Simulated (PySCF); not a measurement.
A family of related molecules: H2E=E'H2. Isolated molecules, 0 K electronic values unless said otherwise. One relaxed conformer stands for each flexible species; it need not be the lowest. Strings in code marks are SMILES.

The S1 excitation (TDA) from two functionals at the same geometries (CAM-B3LYP-D3(BJ)/def2-TZVP), both in PySCF: PBE-D3(BJ)/def2-TZVP and TPSSh-D3(BJ)/def2-TZVP. Excitations are Tamm–Dancoff values on a coarser integration grid. The basis has no diffuse functions, so Rydberg states are missing or too high.

```json
[
 {"species": "`C=[SiH2]`", "PBE-D3(BJ)/def2-TZVP (eV)": "5.66", "TPSSh-D3(BJ)/def2-TZVP (eV)": "5.68"},
 {"species": "`[SiH2]=[SiH2]`", "PBE-D3(BJ)/def2-TZVP (eV)": "4.36", "TPSSh-D3(BJ)/def2-TZVP (eV)": "4.47"},
 {"species": "`BN`", "PBE-D3(BJ)/def2-TZVP (eV)": "6.97", "TPSSh-D3(BJ)/def2-TZVP (eV)": "7.47"},
 {"species": "`[NH2][AlH2]`", "PBE-D3(BJ)/def2-TZVP (eV)": "5.75", "TPSSh-D3(BJ)/def2-TZVP (eV)": "6.06"},
 {"species": "`[NH2][GaH2]`", "PBE-D3(BJ)/def2-TZVP (eV)": "5.72", "TPSSh-D3(BJ)/def2-TZVP (eV)": "5.96"},
 {"species": "`[CH2]=[SnH2]`", "PBE-D3(BJ)/def2-TZVP (eV)": "4.54", "TPSSh-D3(BJ)/def2-TZVP (eV)": "4.71"}
]
```

Over these rows, drawn at random from the members with no instability flagged (it was tested for open shells, ions and some series alone), PBE minus TPSSh-D3(BJ): mean -0.23 eV, from -0.50 eV to -0.02 eV.
